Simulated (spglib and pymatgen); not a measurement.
```
Rb2TlSbCl6
1.0
    0.00000     5.69504     5.69504
    5.69504     0.00000     5.69504
    5.69504     5.69504     0.00000
Rb Tl Sb Cl
2 1 1 6
Direct
  0.75000   0.75000   0.75000
  0.25000   0.25000   0.25000
  0.50000   0.50000   0.50000
  0.00000   0.00000   0.00000
  0.76645   0.23355   0.23355
  0.23355   0.76645   0.76645
  0.23355   0.76645   0.23355
  0.76645   0.23355   0.76645
  0.23355   0.23355   0.76645
  0.76645   0.76645   0.23355
```

Question: Compute the reciprocal basis b1, b2, b3 (a_i·b_j = 2π δ_ij).

Answer: rows in 1/Å:
```
-0.5516   0.5516   0.5516
 0.5516  -0.5516   0.5516
 0.5516   0.5516  -0.5516
```

Zone volume 0.6715 Å⁻³.

Question: How many irreducible k-points remain of a Γ-centred 7×7×7 mesh, with time reversal?

Answer: 20 of 343.

Question: Give a standard band path and its points in this reciprocal basis.

Answer: Several could match; the one computed here: the path of Hinuma et al. (seekpath, lattice type cF2): Γ–X, X–U, K–Γ, Γ–L, L–W, W–X.

| point | k1 | k2 | k3 |
|---|---|---|---|
| Γ | 0.0000 | 0.0000 | 0.0000 |
| X | 0.5000 | 0.0000 | 0.5000 |
| U | 0.6250 | 0.2500 | 0.6250 |
| K | 0.3750 | 0.3750 | 0.7500 |
| L | 0.5000 | 0.5000 | 0.5000 |
| W | 0.5000 | 0.2500 | 0.7500 |

Coordinates from mp-1114002 of the Materials Project (computed, not measured). Analysis: spglib and pymatgen, 0.01 Å.
